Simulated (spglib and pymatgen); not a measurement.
Space group Cmcm (No. 63); a = 3.8681 Å, b = 13.2013 Å, c = 9.2413 Å, α = β = γ = 90.00°

```
atom  site  symmetry       x       y       z
----  ----  --------  ------  ------  ------
Yb      4a     2/m..  0.0000  0.0000  0.0000
Ce      4c       m2m  0.0000  0.2496  0.7500
S       8f       m..  0.0000  0.3502  0.0715
S       4c       m2m  0.0000  0.1062  0.2500
```

Task: Which lines does a powder of this crystal give with neutron radiation (λ = 1.5401 Å)?

Result: Simulated powder pattern, neutron, λ = 1.5401 Å (kinematic, ideal powder, no thermal factors, coherent scattering alone; the 30 strongest lines at most, above 1 %, up to 2θ = 90°):

```csv
2θ (°),d (Å),I/Imax (%),hkl
13.40,6.601,25,(020)
23.48,3.785,95,(022)
23.95,3.712,49,(110)
30.74,2.905,65,(130)
30.86,2.894,31,(112)
32.26,2.772,29,(131)
36.49,2.459,100,(132)
38.94,2.310,27,(004)
41.36,2.181,23,(150)+(024)
45.62,1.987,56,(062)
45.97,1.972,53,(152)
46.23,1.961,54,(114)
46.93,1.934,37,(200)
48.02,1.893,26,(044)
53.12,1.722,43,(222)
61.78,1.500,23,(026)
62.56,1.483,25,(204)
65.54,1.423,23,(116)
67.52,1.386,60,(262)
68.31,1.372,21,(190)
68.59,1.367,22,(174)
69.40,1.353,30,(244)
75.48,1.258,25,(156)
75.68,1.255,23,(280)
80.22,1.195,29,(332)
81.04,1.185,33,(226)
84.99,1.140,29,(176)
86.51,1.124,22,(352)
86.70,1.122,22,(314)
88.56,1.103,60,(284)+(118)
```

Coordinates from mp-1079021 of the Materials Project (computed, not measured). (spglib and pymatgen; tolerance 0.01 Å.)
